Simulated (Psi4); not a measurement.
H2Cl2NTi (SMILES [NH2][Ti]([Cl])[Cl]), doublet, geometry from GFN2-xTB (such geometries of metal compounds can be far from the true shape) (the multiplicity is a formal guess), with bond 5-4 at 1.6 times its length; HF/6-31G** (Psi4).

Psi4 was given this input:
```
memory 2 GB

molecule {
0 2
  Ti    0.25327371   -0.08235133    0.18967728
  Cl   -1.19032260   -1.49863929   -0.46810774
  Cl   -0.07407923    1.90975647   -0.47880577
  N     1.66559035   -0.54156265    1.24736453
  H     2.82211582    0.46940687    1.80210906
  H     1.87525834   -1.47661754    1.59899797
}

set basis 6-31g**
set reference uhf
set basis_guess true

energy('scf')
print_variables()
```

What the program printed (banner, timings and long lists left out):

```
  //>>>>>>>>>>>>>>>>>>>>>>>>>>>>>>>>>>>//
  //       Guess SCF, 3-21g Basis      //
  //<<<<<<<<<<<<<<<<<<<<<<<<<<<<<<<<<<<//

   => Loading Basis Set <=

    Name: 3-21G
    Role: ORBITAL
    Keyword: BASIS

         ---------------------------------------------------------
                           SCF Castup computation
         ---------------------------------------------------------
                                   SCF
               by Justin Turney, Rob Parrish, Andy Simmonett
                          and Daniel G. A. Smith
                              UHF Reference
         ---------------------------------------------------------

  ==> Geometry <==

    Molecular point group: c1
    Full point group: C1

    Geometry (in Angstrom), charge = 0, multiplicity = 2:

       Center              X                  Y                   Z               Mass
    ------------   -----------------  -----------------  -----------------  -----------------
         TI           0.283244441600    -0.096010968579     0.213001277255    47.947941980000
         CL          -1.160351868400    -1.512298928579    -0.444783742745    34.968852682000
         CL          -0.044108498400     1.896096831421    -0.455481772745    34.968852682000
         N            1.695561081600    -0.555222288579     1.270688527255    14.003074004430
         H            2.852086551600     0.455747231421     1.825433057255     1.007825032230
         H            1.905229071600    -1.490277178579     1.622321967255     1.007825032230

  Running in c1 symmetry.

  Rotational constants: A =      0.12618  B =      0.07414  C =      0.04670 [cm^-1]
  Rotational constants: A =   3782.75326  B =   2222.60899  C =   1400.01236 [MHz]
  Nuclear repulsion =  332.795245576889954

  Charge       = 0
  Multiplicity = 2
  Electrons    = 65
  Nalpha       = 33
  Nbeta        = 32

  ==> Algorithm <==

  SCF Algorithm Type is DF.
  DIIS enabled.
  MOM disabled.
  Fractional occupation disabled.
  Guess Type is SAD.
  Energy threshold   = 1.00e-06
  Density threshold  = 1.00e-06
  Integral threshold = 1.00e-12

  ==> Primary Basis <==

  Basis Set: 3-21G
    Blend: 3-21G
    Number of shells: 34
    Number of basis functions: 68
    Number of Cartesian functions: 68
    Spherical Harmonics?: false
    Max angular momentum: 2

   => Loading Basis Set <=

    Name: (3-21G AUX)
    Role: JKFIT
    Keyword: DF_BASIS_SCF

  ==> Integral Setup <==

  SCF_SUBTYPE=INCORE selected. In-core MEM_DF algorithm will be used.
  Using in-core AOs.

  ==> MemDFJK: Density-Fitted J/K Matrices <==

    J tasked:                   Yes
    K tasked:                   Yes
    wK tasked:                   No
    Algorithm:                 Core
    Schwarz Cutoff:           1E-12
    Mask sparsity (%):       6.5311
    Fitting Condition:        1E-10

   => Auxiliary Basis Set <=

  Basis Set: (3-21G AUX)
    Blend: DEF2-UNIVERSAL-JKFIT
    Number of shells: 171
    Number of basis functions: 820
    Number of Cartesian functions: 820
    Spherical Harmonics?: false
    Max angular momentum: 6

  Minimum eigenvalue in the overlap matrix is 3.5509087583E-03.
  Reciprocal condition number of the overlap matrix is 7.5879573987E-04.
    Using symmetric orthogonalization.

  ==> Pre-Iterations <==

  SCF Guess: Superposition of Atomic Densities via on-the-fly atomic UHF (no occupation information).

   -------------------------
    Irrep   Nso     Nmo
   -------------------------
     A         68      68
   -------------------------
    Total      68      68
   -------------------------

  ==> Iterations <==

                           Total Energy        Delta E     RMS |[F,P]|

   @DF-UHF iter SAD: -1812.66697526814369   -1.81267e+03   0.00000e+00
   @DF-UHF iter   1: -1813.68615342020939   -1.01918e+00   1.25883e-02 DIIS/ADIIS
   @DF-UHF iter   2: -1809.88072377986919    3.80543e+00   4.74950e-02 DIIS/ADIIS
   @DF-UHF iter   3: -1814.07340989675868   -4.19269e+00   7.45101e-03 DIIS/ADIIS
   @DF-UHF iter   4: -1814.19503995778541   -1.21630e-01   1.67789e-03 DIIS/ADIIS
   @DF-UHF iter   5: -1814.21562602434847   -2.05861e-02   1.32864e-03 DIIS/ADIIS
   @DF-UHF iter   6: -1814.22637209130585   -1.07461e-02   1.26922e-03 DIIS/ADIIS
   @DF-UHF iter   7: -1814.23273124342450   -6.35915e-03   1.28050e-03 DIIS/ADIIS
   @DF-UHF iter   8: -1814.25297303064622   -2.02418e-02   1.17833e-03 DIIS/ADIIS
   @DF-UHF iter   9: -1814.27258449663123   -1.96115e-02   1.19661e-03 DIIS/ADIIS
   @DF-UHF iter  10: -1814.27693152372558   -4.34703e-03   1.16143e-03 DIIS/ADIIS
   @DF-UHF iter  11: -1814.29079321558220   -1.38617e-02   7.22422e-04 DIIS/ADIIS
   @DF-UHF iter  12: -1814.29507574218860   -4.28253e-03   1.96135e-04 DIIS/ADIIS
   @DF-UHF iter  13: -1814.29551452189526   -4.38780e-04   2.15693e-04 DIIS/ADIIS
   @DF-UHF iter  14: -1814.29578557812124   -2.71056e-04   1.99979e-04 DIIS/ADIIS
   @DF-UHF iter  15: -1814.29582912649494   -4.35484e-05   2.03068e-04 DIIS/ADIIS
   @DF-UHF iter  16: -1814.29518580506601    6.43321e-04   1.60583e-04 DIIS/ADIIS
   @DF-UHF iter  17: -1814.29392808003649    1.25773e-03   2.34227e-04 DIIS/ADIIS
   @DF-UHF iter  18: -1814.29386904000262    5.90400e-05   1.05453e-04 DIIS/ADIIS
   @DF-UHF iter  19: -1814.29372586128784    1.43179e-04   6.25975e-05 DIIS
   @DF-UHF iter  20: -1814.29373918687020   -1.33256e-05   3.77227e-05 DIIS
   @DF-UHF iter  21: -1814.29375080771115   -1.16208e-05   2.48520e-05 DIIS
   @DF-UHF iter  22: -1814.29377120739650   -2.03997e-05   1.71570e-05 DIIS
   @DF-UHF iter  23: -1814.29378363722253   -1.24298e-05   9.24930e-06 DIIS
   @DF-UHF iter  24: -1814.29378680630771   -3.16909e-06   4.80769e-06 DIIS
   @DF-UHF iter  25: -1814.29378656306335    2.43244e-07   2.16793e-06 DIIS
   @DF-UHF iter  26: -1814.29378654525567    1.78077e-08   5.35795e-07 DIIS
  Energy and wave function converged.

  ==> Post-Iterations <==

   @Spin Contamination Metric:   7.108031290E-03
   @S^2 Expected:                7.500000000E-01
[...]
  @DF-UHF Final Energy: -1814.29378654525567
    Total Energy =                      -1814.2937865452556707
[...]
         TI           0.283244441600    -0.096010968579     0.213001277255    47.947941980000
         CL          -1.160351868400    -1.512298928579    -0.444783742745    34.968852682000
         CL          -0.044108498400     1.896096831421    -0.455481772745    34.968852682000
         N            1.695561081600    -0.555222288579     1.270688527255    14.003074004430
         H            2.852086551600     0.455747231421     1.825433057255     1.007825032230
         H            1.905229071600    -1.490277178579     1.622321967255     1.007825032230

  Running in c1 symmetry.

  Rotational constants: A =      0.12618  B =      0.07414  C =      0.04670 [cm^-1]
  Rotational constants: A =   3782.75326  B =   2222.60899  C =   1400.01236 [MHz]
  Nuclear repulsion =  332.795245576889954

  Charge       = 0
  Multiplicity = 2
  Electrons    = 65
  Nalpha       = 33
  Nbeta        = 32

  ==> Algorithm <==

  SCF Algorithm Type is DF.
  DIIS enabled.
  MOM disabled.
  Fractional occupation disabled.
  Guess Type is SAD.
  Energy threshold   = 1.00e-06
  Density threshold  = 1.00e-06
  Integral threshold = 1.00e-12

  ==> Primary Basis <==

  Basis Set: 6-31G**
    Blend: 6-31G**
    Number of shells: 40
    Number of basis functions: 102
    Number of Cartesian functions: 102
    Spherical Harmonics?: false
    Max angular momentum: 3

   => Loading Basis Set <=

    Name: (6-31G** AUX)
    Role: JKFIT
    Keyword: DF_BASIS_SCF

  Computing basis projection from 3-21G to 6-31G**

  ==> Integral Setup <==

  SCF_SUBTYPE=INCORE selected. In-core MEM_DF algorithm will be used.
  Using in-core AOs.

  ==> MemDFJK: Density-Fitted J/K Matrices <==

    J tasked:                   Yes
    K tasked:                   Yes
    wK tasked:                   No
    Algorithm:                 Core
    Schwarz Cutoff:           1E-12
    Mask sparsity (%):       3.5755
    Fitting Condition:        1E-10

   => Auxiliary Basis Set <=

  Basis Set: (6-31G** AUX)
    Blend: CC-PVDZ-JKFIT + DEF2-UNIVERSAL-JKFIT
    Number of shells: 172
    Number of basis functions: 768
    Number of Cartesian functions: 768
    Spherical Harmonics?: false
    Max angular momentum: 6

  Minimum eigenvalue in the overlap matrix is 5.8842166722E-03.
  Reciprocal condition number of the overlap matrix is 9.8705084818E-04.
    Using symmetric orthogonalization.

  ==> Pre-Iterations <==

  SCF Guess: Orbitals guess was supplied from a previous computation.

   -------------------------
    Irrep   Nso     Nmo
   -------------------------
     A        102     102
   -------------------------
    Total     102     102
   -------------------------

  ==> Iterations <==

                           Total Energy        Delta E     RMS |[F,P]|

   @DF-UHF iter   0: -1822.67946580907073   -1.82268e+03   3.57655e-02
   @DF-UHF iter   1: -1822.97744970221015   -2.97984e-01   1.29497e-03 DIIS/ADIIS
   @DF-UHF iter   2: -1822.98246936180431   -5.01966e-03   7.71927e-04 DIIS/ADIIS
   @DF-UHF iter   3: -1822.98482955095255   -2.36019e-03   1.17516e-04 DIIS/ADIIS
   @DF-UHF iter   4: -1822.98492510348024   -9.55525e-05   3.96588e-05 DIIS
   @DF-UHF iter   5: -1822.98493756225344   -1.24588e-05   1.90094e-05 DIIS
   @DF-UHF iter   6: -1822.98494307065357   -5.50840e-06   1.08321e-05 DIIS
   @DF-UHF iter   7: -1822.98494644321454   -3.37256e-06   8.31678e-06 DIIS
   @DF-UHF iter   8: -1822.98495103767709   -4.59446e-06   5.60640e-06 DIIS
   @DF-UHF iter   9: -1822.98495401076320   -2.97309e-06   2.84029e-06 DIIS
   @DF-UHF iter  10: -1822.98495468663077   -6.75868e-07   1.05451e-06 DIIS
   @DF-UHF iter  11: -1822.98495474895731   -6.23265e-08   5.91666e-07 DIIS
  Energy and wave function converged.

  ==> Post-Iterations <==

   @Spin Contamination Metric:   7.161691039E-03
   @S^2 Expected:                7.500000000E-01
   @S^2 Observed:                7.571616910E-01
   @S   Expected:                5.000000000E-01
   @S   Observed:                5.000000000E-01

    Orbital Energies [Eh]
    ---------------------

    Alpha Occupied:

[...]
    Alpha Virtual:

[...]
    Beta Occupied:

[...]
    Beta Virtual:

[...]
     102A      5.542768

    Final Occupation by Irrep:
              A
    DOCC [    32 ]
    SOCC [     1 ]
    NA   [    33 ]
    NB   [    32 ]

  @DF-UHF Final Energy: -1822.98495474895731

   => Energetics <=

    Nuclear Repulsion Energy =            332.7952455768899540
    One-Electron Energy =               -3172.5310850739615489
    Two-Electron Energy =                1016.7508847481141174
    Total Energy =                      -1822.9849547489575343

  UHF NO Occupations:
  HONO-2 :   31  A 1.9991575
  HONO-1 :   32  A 1.9989865
  HONO-0 :   33  A 1.0000000
  LUNO+0 :   34  A 0.0010135
  LUNO+1 :   35  A 0.0008425
  LUNO+2 :   36  A 0.0004907
  LUNO+3 :   37  A 0.0004489

Computation Completed

Properties will be evaluated at   0.000000,   0.000000,   0.000000 [a0]

Properties computed using the SCF density matrix

 Multipole Moments:

 ------------------------------------------------------------------------------------
     Multipole            Electronic (a.u.)      Nuclear  (a.u.)        Total (a.u.)
 ------------------------------------------------------------------------------------

 L = 1.  Multiply by 2.5417464519 to convert [e a0] to [Debye]
 Dipole X            :         -3.3051213            4.5009396            1.1958183
 Dipole Y            :          0.5952746           -0.9614226           -0.3661480
 Dipole Z            :         -2.3675941            3.2580561            0.8904620
 Magnitude           :                                                    1.5352421

 ------------------------------------------------------------------------------------

  Variable Map:
  ----------------------------------------------------------------------------
[...]
  Array Variable Map:
  ----------------------------------------------------------------------------
[...]
[...]
```
